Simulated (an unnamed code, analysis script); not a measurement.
## Magnetovolume effects in AlNi3: cost of one run

unnamed code; unnamed-code DFT, collinear, cell scaled evenly; PBE, PAW set soft_1; PAW set soft_1. The cell holds 4 atoms.

File input.yaml:

```yaml
crystal:
  lattice:
    - [3.29754457, 0.0, 0.0]
    - [0.0, 3.29754457, 0.0]
    - [0.0, 0.0, 3.29754457]
  atoms:
    - { symbol: Al, position: [0.0, 0.0, 0.0] }
    - { symbol: Ni, position: [0.0, 0.5, 0.5], spin: 1.0 }
    - { symbol: Ni, position: [0.5, 0.0, 0.5], spin: 1.0 }
    - { symbol: Ni, position: [0.5, 0.5, 0.0], spin: 1.0 }
magnetization:
  spin_polarized: true
kpoints:
  mp_grid: { grid: [12, 12, 12] }
hamiltonian:
  xc: pbe
  pseudopotentials: { kind: paw, paw: { folder: soft_1 } }
scf:
  occupations: { method: fermi_dirac, width: 0.05 }
  max_iter: 120
  convergence: { dr2_threshold: 1.0e-08 }
  lower_state_search: "off"
basis:
  ecutwfc: 420.0
output:
  stress: true
```

On the command line:

```sh
$ dft run input.yaml --threads 1 --pin off --max-ram 2560MiB --backend cpu --events-out ev --progress --plain --runs-dir out
```

For reference, a run of the same kind (4 atoms, 84 k-points, 34 bands and 925 plane waves; 9 SCF cycles) took 19 s and 0.39 GiB on the same hardware.

**Question.** How long does this run take on 1 thread of Intel Xeon at 2.50GHz (Skylake/Cascade Lake), shared host, and how much memory does it need?

A cutoff of 420 eV is a sphere of radius 10.5 Å⁻¹, so a cell of 36 Å³ holds about V·G³/6π² = 701 plane waves. Symmetry cuts the 12×12×12 mesh from 1728 to 84 points. The run has 84 k-points, 36 bands, 739 plane waves and two spins. Taking the work of a cycle as k-points × spins × bands × plane waves, that is 1.7 times the reference, or 32 s at the reference's 9 cycles. The run needed 19 SCF cycles, which makes it about 67 s. One copy of the wavefunctions takes 0.067 GiB at 16 bytes a coefficient, against 0.039 GiB in the reference; grids, projectors and work arrays come on top. Measured: about 48 s, with a peak of 0.42 GiB. The run was quicker than this simple count says.

[Logs and program files are shortened in this print: banners, set-up blocks, solver, clock and traceback lines can be left out without a mark of their own.]

[Logs are printed without paths, hosts, clocks, repeated set-up lines and the standing remarks that a program may print on its own settings, such as how far it seeks lower states.]

[Hosts, paths, dates, database ids (printed as entryN), source tags and the programs' standing remarks are cut or masked in the printed files.]

[Where the input sets lower_state_search to off, the program did not look for lower states, so one may exist.]
